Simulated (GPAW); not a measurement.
GPAW run on NaF (I4mm, 2 atoms in the cell): self-consistent single point.

Method: PBE, GPAW PAW datasets PBE (gpaw-data 1.0.1) (plane waves; GPAW).

The change in words: 1 x 1 x 1 supercell, one F atom moved by 0.02 angstrom along z. Reference geometry:
```xyz
2
Lattice="0.0000 2.3219 2.3219 2.3219 0.0000 2.3219 2.3219 2.3219 0.0000" Properties=species:S:1:pos:R:3 pbc="T T T"
Na     0.0000     0.0000     0.0000
F      2.3219     2.3219     2.3219
```

Reference input (self-consistent single point, DFT PBE, plane waves, GPAW PAW datasets PBE (gpaw-data 1.0.1)): mode = pw; ecut = 950 eV; xc = PBE; kpts = 7 7 7; mesh shift (steps) = 0 0 0; occupations.name = fermi-dirac; occupations.width = 0.01 eV; nbands = -6; convergence.forces = 0.001 eV/Å; convergence.bands = -4; symmetry.symmorphic = false; symmetry.tolerance = 0.0005. This run's input differs from it in these lines:

```diff
@@ -9,3 +9,3 @@
               scaled_positions=[[0.000000, 0.000000, 0.000000],
-                                [0.500000, 0.500000, 0.500000]],
+                                [0.504307, 0.504307, 0.495693]],
               pbc=True)
```

The program printed (abridged):

```
     iter     time        total  log10-change:
                         energy   eigst   dens  force
iter:   1 --:--:--    -9.037899   +1.05
iter:   2 --:--:--    -8.915811   -0.02  -1.23
iter:   3 --:--:--    -8.590823   -0.91  -1.27
iter:   4 --:--:--    -8.586985   -1.88  -1.48
iter:   5 --:--:--    -8.589161c  -2.32  -1.78
iter:   6 --:--:--    -8.603829   -1.94  -2.66
iter:   7 --:--:--    -8.589087   -2.41  -2.08
iter:   8 --:--:--    -8.588771   -3.04  -2.82
iter:   9 --:--:--    -8.588670c  -3.98  -3.19
iter:  10 --:--:--    -8.588635c  -5.25  -3.35
iter:  11 --:--:--    -8.588634c  -5.87  -4.04c
iter:  12 --:--:--    -8.588634c  -6.88  -4.70c
iter:  13 --:--:--    -8.588634c  -6.85  -4.38c
iter:  14 --:--:--    -8.588634c  -6.87  -4.77c
iter:  15 --:--:--    -8.588634c  -7.39  -4.72c
iter:  16 --:--:--    -8.588634c  -9.12c -5.12c
iter:  17 --:--:--    -8.588634c -10.09c -5.47c -5.11c
Converged after 17 iterations.

Dipole moment: (-0.000000, -0.000000, -0.005098) |e|*Ang

Energy contributions relative to reference atoms: (reference = -7132.691283)

Kinetic:        +11.577507
Potential:      -10.721063
External:        +0.000000
XC:              -9.415614
Entropy (-ST):   -0.000000
Local:           -0.029463
SIC:             +0.000000
--------------------------
Free energy:     -8.588634
Extrapolated:    -8.588634

Showing only first 2 kpts
 Kpt  Band  Eigenvalues  Occupancy
  0     5     -1.76950    2.00000
  0     6     -1.76949    2.00000
  0     7      4.52441    0.00000
  0     8     17.20486    0.00000

  1     5     -1.85113    2.00000
  1     6     -1.85104    2.00000
  1     7      5.43794    0.00000
  1     8     14.96065    0.00000

Fermi level: -0.09005

Gap: 6.294 eV
Transition (v -> c):
  (s=0, k=0, n=6, [0.00, 0.00, 0.00]) -> (s=0, k=0, n=7, [0.00, 0.00, 0.00])
No difference between direct/indirect transitions
Energy (eV): -8.588634

Forces in eV/Ang:
  0 Na    0.00000    0.00000    0.04592
  1 F     0.00000    0.00000   -0.04592

Stress tensor:
    -0.004584     0.000000    -0.000000
     0.000000    -0.004584     0.000000
    -0.000000     0.000000    -0.004880
Stress (GPa, Voigt): [-0.7345 -0.7345 -0.7818  0.     -0.      0.    ]
```

The run converged in 17 iterations. GPAW prints stress with tension positive. Against the reference run the free energy is nearly the same (within 1 meV/atom), the largest force goes from 0.000 to 0.046 eV/Å and the gap on the mesh stays at 6.294 eV.

At such cutoffs GPAW's stress carries a finite-basis (Pulay) error, which enters relaxed cells too; its log prints stress with tension positive.

The starting cell has typed, rounded lattice constants, without a prior relaxation at this level. Its lattice was rescaled by up to half a per cent. For this run, on top of that: 1 x 1 x 1 supercell, one F atom moved by 0.02 angstrom along z.

Cost on one core of a shared machine: roughly 40 s.
